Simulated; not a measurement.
# 1T-HgClI monolayer in a perpendicular field

Wanted: the out-of-plane response of the 1T-HgClI monolayer. A positive field points along +c.

Main program and level: unnamed code; plane-wave DFT, PBE-D3(BJ), built-in PAW.

Most raw output is cut from this account.

### 1. Set-up

The cell holds 3 atoms: 1 I, 1 Hg and 1 Cl. Its edges and angles: a = 3.451 Å, b = 3.451 Å, c = 36.806 Å, α = 90.0°, β = 90.0°, γ = 120.0°. Vacuum lies along c.

### 2. Relaxation

The starting cell is a guess, so the in-plane lattice and the atoms are relaxed first, with the slab cut off from its images along the normal.

The input, input.yaml:

```yaml
crystal:
  lattice:
    - [3.450814, 0.0, 0.0]
    - [-1.725407, 2.9884925877, 0.0]
    - [0.0, 0.0, 36.8056101201]
  atoms:
    - { symbol: I, position: [0.6666666667, 0.3333333333, 0.4605276192] }
    - { symbol: Hg, position: [0.0, 0.0, 0.5085768318] }
    - { symbol: Cl, position: [0.3333333333, 0.6666666667, 0.5394723808] }
  periodic: [true, true, false]
kpoints:
  mp_grid: { grid: [12, 12, 1] }
hamiltonian:
  xc: pbe
  dispersion: d3bj
scf:
  occupations: { method: fermi_dirac, width: 0.05 }
  convergence: { dr2_threshold: 1.0e-09 }
relax:
  f_tol: 0.004
  max_steps: 90
  cell: {}
output:
  write_potential: true
  write_density: true
  volumetric_format: npy
```

Run with:

```sh
> dft run input.yaml --threads 2 --pin off --max-ram 3072MiB --backend cpu --events-out ev --progress --plain --runs-dir out
```

Elapsed: 2.5 min, on 2 threads of Arm Neoverse V1, shared host; peak memory 0.78 GiB.

Relaxation path:

```tsv
step	energy less that of the first step (eV)	largest force component (eV/Å)	volume (Å³)
1	0.0000	6.5623	379.57
2	-2.0619	3.6130	391.57
3	-3.2827	1.3378	430.45
4	-3.7206	0.4453	470.72
5	-3.8581	0.1126	512.36
6	-3.8610	0.0569	518.76
7	-3.8611	0.0434	518.38
8	-3.8614	0.0024	518.26
9*	-3.9100	0.0025	518.26
10	-3.9268	0.0009	533.63
11	-3.9305	0.0027	544.91
12*	-3.9311	0.0028	544.91
```

Relaxation steps marked * repeat the geometry before them on a plane-wave basis chosen anew for their cell, so energy and pressure can jump there.

Forces are held to the 6 operations that the run works with; a distortion that breaks them can't arise in this run.

```tsv
cell as run	before	after	change
a (Å)	3.451	4.135	+19.8 %
b (Å)	3.451	4.135	+19.8 %
```

The atoms that moved most (Å, along periodic axes as changes of fractional coordinates times the final cell, across vacuum about the mean position):

```tsv
atom	dx	dy	dz	length
Cl3	0.000	0.000	0.186	0.186
I1	0.000	0.000	-0.111	0.111
Hg2	0.000	0.000	-0.075	0.075
```

Final coordinates:

```xyz
3
Lattice="4.1347 0.0000 0.0000 -2.0673 3.5807 0.0000 0.0000 0.0000 36.8056" Properties=species:S:1:pos:R:3
I     2.0673    1.1936   16.8388
Hg    0.0000    0.0000   18.6435
Cl    0.0000    2.3871   20.0417
```

The lattice constant a goes from 3.451 to 4.135 Å.

### 3. Atoms held, field 0

A sawtooth potential applies the field, turning back in the middle of the vacuum. With the dipole correction the typed value is the field outside the slab. The induced dipole is small, so the SCF threshold is tight.

The cell differs from the one that the last finished run ended in (c 36.806 → 21.203 Å).

The input, input.yaml:

```yaml
crystal:
  lattice:
    - [4.1346509431, 0.0, 0.0]
    - [-2.0673254715, 3.5807127525, 0.0]
    - [0.0, 0.0, 21.2029067894]
  atoms:
    - { symbol: I, position: [0.6666666667, 0.3333333333, 0.4244701016] }
    - { symbol: Hg, position: [0.0, 0.0, 0.5095870319] }
    - { symbol: Cl, position: [0.3333333333, 0.6666666667, 0.5755298984] }
kpoints:
  mp_grid: { grid: [18, 18, 1] }
  band_path:
    path: [[0, 0, 0], [0.5, 0, 0], [0.33333333, 0.33333333, 0], [0, 0, 0]]
    npoints: 16
hamiltonian:
  xc: pbe
  dispersion: d3bj
scf:
  occupations: { method: fermi_dirac, width: 0.02585 }
  convergence: { dr2_threshold: 1.0e-10 }
efield:
  axis: 3
  dipole_correction: true
  ramp_position: 0.97
  ramp_width: 0.06
  amplitude: 0
output:
  dos: { projected: true, e_range: [-6, 5] }
  write_potential: true
  write_density: true
  volumetric_format: npy
  elf: true
```

The job ended after 26 s (2 threads; peak memory 0.71 GiB; 52 s of CPU time).

This step gave:

```yaml
gap_on_the_k_mesh: 1.590 eV
dipole_along_the_normal: -0.06521 e·Å
gap_along_the_path: 1.590 eV
smallest_direct_gap_along_the_path: 1.590 eV
step_between_the_vacuum_levels: 0.7971 eV
ionisation_energy_upper_face: 6.725 eV
electron_affinity_upper_face: 5.136 eV
ionisation_energy_lower_face: 5.928 eV
gap_the_smaller_of_path_and_mesh: 1.590 eV
```

Running mean over a fixed 2.5 Å (it still follows the layers) of the planar mean; the ramp of the sawtooth is left out. The electron's electrostatic potential energy less the Fermi level by z:

```tsv
z (Å)	electron's electrostatic potential energy less the Fermi level (eV)
2.94	5.13
3.39	5.13
3.83	5.13
4.12	5.13
4.56	5.13
5.01	5.13
5.45	5.12
5.89	5.10
6.18	5.06
6.63	4.87
7.07	4.21
7.51	3.09
7.95	1.99
8.39	0.749
8.69	-0.0475
9.13	-1.34
9.57	-2.65
10.01	-3.48
10.45	-3.93
10.75	-4.10
11.19	-4.32
11.63	-3.75
12.07	-1.94
12.52	0.0824
12.81	1.24
13.25	2.86
13.69	4.49
14.14	5.54
14.58	5.84
15.02	5.91
15.31	5.92
15.75	5.93
16.20	5.93
16.64	5.93
17.08	5.93
17.37	5.93
17.82	5.93
18.26	5.93
```

The density of states has structure finer than the step of the table below, so its rows give means over 0.2 eV, whole bins alone (the curve runs from -6 to 2.79 eV). Peaks (eV: height): -5.17: 9.81, -2.88: 8.83, -2.25: 6.40, -1.81: 8.24, -1.56: 6.52, -1.48: 15.1, 1.31: 7.64.

Density of states against energy, zero at the Fermi level of the run, which the smearing sets inside the gap; means over each step:

```tsv
energy (eV)	density of states (states/eV a cell)
-5.6	0
-5.4	0.695
-5.2	5.04
-5.0	2.42
-4.8	1.66
-4.6	0.312
-4.4	0
-4.2	0
-4.0	1.37
-3.8	2.01
-3.6	2.45
-3.4	3.10
-3.2	3.43
-3.0	4.65
-2.8	5.40
-2.6	3.40
-2.4	2.45
-2.2	1.58
-2.0	0.664
-1.8	5.54
-1.6	4.28
-1.4	4.60
-1.2	3.19
-1.0	1.69
-0.8	0.571
-0.6	0
-0.4	0
-0.2	0
0.0	0
0.2	0
0.4	0
0.6	0
0.8	0.715
1.0	2.17
1.2	4.85
1.4	1.98
1.6	0
```

Projected DOS per atom over height of the atomic layer and energy from the Fermi level. Layers: I Hg Cl from below.

Values in states/eV, 22 rows by 3 columns, each cell a mean:
```
0.00 0.00 0.00
0.00 0.00 0.00
0.00 0.00 0.00
0.69 1.23 0.47
0.64 1.25 0.47
0.01 0.03 0.01
0.00 0.00 0.00
0.00 0.00 0.00
0.02 0.00 0.00
1.56 0.10 0.14
2.95 0.31 0.81
2.51 0.32 1.12
0.52 0.03 0.77
0.87 0.15 2.48
1.36 0.17 3.28
0.90 0.13 1.67
0.89 0.08 1.10
0.12 0.00 0.13
0.16 0.22 0.14
0.71 1.46 0.91
0.26 0.68 0.41
0.00 0.00 0.00
```
Columns: height of the atomic layer (Å) from 9 to 12.2 (not evenly spaced); rows upwards: energy from the Fermi level (eV) from -5.96 to 2.77.

Electronic bands along the path, in eV, zero at the Fermi level of the run, which the smearing sets inside the gap:

```tsv
point	band 19	band 20	band 21	band 22	band 23	band 24	band 25	band 26
Γ	-2.40	-2.34	-0.80	-0.80	0.79	3.86	4.80	5.56
halfway	-2.67	-2.41	-1.88	-1.06	1.30	4.35	5.32	6.02
M	-3.03	-2.90	-1.56	-1.21	0.80	4.39	5.86	6.36
halfway	-3.29	-2.92	-1.71	-1.49	1.10	5.06	5.82	6.28
K	-3.38	-3.28	-1.98	-1.47	1.28	5.24	5.90	6.61
halfway	-3.06	-2.39	-1.79	-1.36	1.38	4.83	5.26	6.15
Γ	-2.40	-2.34	-0.80	-0.80	0.79	3.86	4.80	5.56
```

Valence density in the ca plane at fractional y = 0.000, with atoms of Hg within 0.2 Å of it. It is the smooth field of the valence electrons, not physical close to the nuclei.

Ten steps, logarithmic in the rise over the least value, from '0' (0 e/Å³) to '9' (15 e/Å³), each cell a mean:
```
00000000000000001258986310000000000000000000
00000000000000001136764210000000000000000000
00000000000000111123332110000000000000000000
00000000000001111111111111000000000000000000
00000000000001222110001111000000000000000000
00000000000001222110001111100000000000000000
00000000000001122111111111000000000000000000
00000000000000111112221110000000000000000000
00000000000000011124553100000000000000000000
00000000000000001247886210000000000000000000
00000000000000001269997310000000000000000000
```
Columns run along c (16.0 Å, from fractional 0.17 to 0.92 of the cell), rows up along a (4.1 Å). Atoms in or near the plane, at fractional coordinates: Hg at (0.51, 0.00).

Electrostatic potential energy in the ca plane at fractional y = 0.000, with atoms of Hg within 0.2 Å of it. With pseudopotentials it is smooth inside the atoms' cores, unlike the true potential.

Ten even steps from '0' (-35 eV) to '9' (4 eV), each cell a mean:
```
99999999999999999999984000048999999999999999
99999999999999999999986200268999999999999999
99999999999999999999988755789999999999999999
99999999999999999988888888899999999999999999
99999999999999999987788999999999999999999999
99999999999999999987788999999999999999999999
99999999999999999988888999999999999999999999
99999999999999999998888877889999999999999999
99999999999999999999987522578999999999999999
99999999999999999999985000058999999999999999
99999999999999999999983000037999999999999999
```
Columns run along c (16.0 Å, from fractional 0.09 to 0.84 of the cell; values clipped at the 3rd and 97th percentile), rows up along a (4.1 Å). Atoms in or near the plane, at fractional coordinates: Hg at (0.51, 0.00).

ELF in the ca plane at fractional y = 0.000, with atoms of Hg within 0.2 Å of it. It is the smooth field of the valence electrons, not physical close to the nuclei.

Ten even steps from '0' (0.00) to '9' (0.75), each cell a mean:
```
00000000000000001357876420000000000000000000
00000000000001122245664210000000000000000000
00000000000134554323432122210000000000000000
00000000001468998632112356531000000000000000
00000000013589999851013788752100000000000000
00000000013689999851014798753100000000000000
00000000012579999741112577642000000000000000
00000000001256776422222234321000000000000000
00000000000012333234553211000000000000000000
00000000000000011246765310000000000000000000
00000000000000001357986420000000000000000000
```
Columns run along c (16.0 Å, from fractional 0.17 to 0.92 of the cell), rows up along a (4.1 Å). Atoms in or near the plane, at fractional coordinates: Hg at (0.51, 0.00).

The gap is 1.59 eV, with the valence edge 6.73 eV and the conduction edge 5.14 eV under the upper vacuum level. Spin-orbit coupling, left out in this run, matters for the bands of elements this heavy.

### 4. Atoms held, field 0.1 V/Å

input.yaml: that of step 3 with these lines changed.

```diff
@@ -25,5 +25,4 @@
   ramp_width: 0.06
-  amplitude: 0
+  amplitude: 0.1
 output:
-  dos: { projected: true, e_range: [-6, 5] }
   write_potential: true
@@ -31,2 +30 @@
   volumetric_format: npy
-  elf: true
```

Wall time 27 s (2 threads); peak memory 0.69 GiB.

The dipole is -0.0254 e·Å, 0.0398 e·Å from its value without field, and the gap 1.601 eV.

### 5. Single point, field -0.1 V/Å

input.yaml: that of step 4 with these lines changed.

```diff
@@ -25,3 +25,3 @@
   ramp_width: 0.06
-  amplitude: 0.1
+  amplitude: -0.1
 output:
```

The job ended after 27 s (2 threads; peak memory 0.69 GiB).

The dipole is -0.105 e·Å, -0.0397 e·Å from its value without field, and the gap 1.578 eV.

### 6. Response, atoms held

This step: plane-wave DFT, PBE-D3(BJ), built-in PAW; response to a field along the normal, atoms held.

The dipoles give the slope, and the difference of two potentials shows where the field is screened.

This step gave:

```
equivalent conductor thickness p/(ε₀AE) : 4.860 Å
distance between the outer atoms        : 3.203 Å
```

Dipole of the cell against applied field:

```tsv
applied field (V/Å)	dipole of the cell (e·Å)
-0.1000	-0.105
0.0000	-0.0652
0.1000	-0.0254
```

Local field over the applied field, running mean. From the potentials at -0.1 and 0.1 V/Å; running mean over 2.5 Å. The local field over applied field by z:

z (Å), local field over applied field and a bar:
```
     4.12      0.999 ##############################
     4.56      0.998 ##############################
     5.01      0.995 ##############################
     5.45      0.987 ##############################
     5.89      0.967 #############################
     6.33      0.922 ###########################
     6.77      0.836 #########################
     7.21      0.708 ####################
     7.66      0.557 ###############
     8.10      0.401 ##########
     8.54      0.258 ######
     8.98      0.151 ##
     9.42      0.100 
     9.87      0.091 
    10.31      0.098 
    10.90      0.122 #
    11.34      0.157 ##
    11.78      0.213 ####
    12.22      0.304 #######
    12.66      0.430 ###########
    13.10      0.574 ################
    13.55      0.715 #####################
    13.99      0.837 #########################
    14.43      0.924 ###########################
    14.87      0.969 #############################
    15.31      0.989 ##############################
    15.75      0.996 ##############################
    16.20      0.999 ##############################
    16.64      1.000 ##############################
    17.08      1.000 ##############################
```

Electrons, planar mean, per unit field. The induced electron density by z:

```tsv
z (Å)	induced electron density (e/Å³ per V/Å)
4.12	2.4e-6
4.42	4.9e-6
4.86	1.4e-5
5.15	2.9e-5
5.60	8.1e-5
5.89	1.5e-4
6.18	2.9e-4
6.63	6.9e-4
6.92	0.00119
7.21	0.00193
7.66	0.00322
7.95	0.00347
8.39	0.00182
8.69	0.00127
8.98	7.6e-4
9.42	7.2e-5
9.72	-2.2e-4
10.01	-7.3e-4
10.45	-7.2e-4
10.75	-2.7e-4
11.19	5.0e-4
11.48	1.3e-4
11.78	-5.7e-4
12.22	-0.00137
12.52	-0.00196
12.81	-0.00286
13.25	-0.00295
13.55	-0.00206
13.99	-9.3e-4
14.28	-5.0e-4
14.58	-2.6e-4
15.02	-9.2e-5
15.31	-4.5e-5
15.61	-2.1e-5
16.05	-6.7e-6
16.34	-3.1e-6
16.79	-9.3e-7
17.08	-4.1e-7
```

The smaller of the gaps on the path and on the k-mesh, counted as 0 under 0.03 eV. Gap against applied field:

```tsv
applied field (V/Å)	gap (eV)
-0.1000	1.58
0.0000	1.59
0.1000	1.60
```

By hand: between -0.1 and 0.1 V/Å the dipole changes by 0.07953 e·Å, a slope of 0.3976 e·Å²/V. A perfect conductor of thickness t has p = ε₀AEt, so t = 180.95 × 0.3976 / 14.805 = 4.86 Å (e/ε₀ = 180.95 V·Å, A in Å²).

The induced dipole is that of a conductor 4.86 Å thick.

### 7. Outcome

```
gap without field                          : 1.59 eV
ionisation energy, upper face              : 6.73 eV
electron affinity, upper face              : 5.14 eV
step between the vacuum levels             : 0.797 eV
equivalent conductor thickness, atoms held : 4.86 Å
```

**Reading.** The induced dipole equals that of a perfect conductor 4.86 Å thick, while the outer atoms lie 3.20 Å apart; an out-of-plane ε follows only once a thickness t is chosen, by 1 − 1/ε = 4.86 Å / t. The two faces differ: the vacuum level above lies 0.80 eV higher than the one below. The gap goes from 1.59 eV to 1.58 eV at -0.1 V/Å. Semilocal functionals give gaps that are too small, and excitons are not included. Spin-orbit coupling is left out, which matters for the bands of elements this heavy.

[Logs are printed without paths, hosts, clocks, repeated set-up lines and the standing remarks that a program may print on its own settings, such as how far it seeks lower states.]

[Hosts, paths, dates, database ids (printed as entryN), source tags and the programs' standing remarks are cut or masked in the printed files.]

[Maps of the electrostatic potential energy from the program leave out the sawtooth potential of an applied field or a dipole correction, so their vacuum need not be flat; planar profiles and work functions include it.]

[The density of states shown here was stored with 400 of the rows of the run's finer table, so its peaks can read low, often by over a quarter, or be missed, and its means over a window can be off by a tenth or more.]
